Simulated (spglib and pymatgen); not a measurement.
Space group P4₂nm (No. 102); a = 4.7625 Å, b = 4.7625 Å, c = 9.4375 Å, α = 90.00°, β = 90.00°, γ = 90.00°

```json
[
 {"atom": "Li", "site": "2a", "symmetry": "2.mm", "x": "0.0000", "y": "0.0000", "z": "0.9993"},
 {"atom": "Zn", "site": "2a", "symmetry": "2.mm", "x": "0.0000", "y": "0.0000", "z": "0.6691"},
 {"atom": "Rh", "site": "2a", "symmetry": "2.mm", "x": "0.0000", "y": "0.0000", "z": "0.3325"},
 {"atom": "F", "site": "4c", "symmetry": "..m", "x": "0.3065", "y": "0.3065", "z": "0.9965"},
 {"atom": "F", "site": "4c", "symmetry": "..m", "x": "0.3061", "y": "0.3061", "z": "0.6689"},
 {"atom": "F", "site": "4c", "symmetry": "..m", "x": "0.6998", "y": "0.6998", "z": "0.3342"}
]
```

Problem. Generate every atomic position in the conventional cell.

Solution. 18 atoms, in fractional coordinates:

```tsv
atom	x	y	z
Li	0.0000	0.0000	0.9993
Li	0.5000	0.5000	0.4993
Zn	0.0000	0.0000	0.6691
Zn	0.5000	0.5000	0.1691
Rh	0.0000	0.0000	0.3325
Rh	0.5000	0.5000	0.8325
F	0.1935	0.8065	0.4965
F	0.3065	0.3065	0.9965
F	0.6935	0.6935	0.9965
F	0.8065	0.1935	0.4965
F	0.1939	0.8061	0.1689
F	0.3061	0.3061	0.6689
F	0.6939	0.6939	0.6689
F	0.8061	0.1939	0.1689
F	0.1998	0.8002	0.8342
F	0.3002	0.3002	0.3342
F	0.6998	0.6998	0.3342
F	0.8002	0.1998	0.8342
```

Coordinates from mp-1222336 of the Materials Project (computed, not measured). By spglib and pymatgen, symprec 0.01 Å.
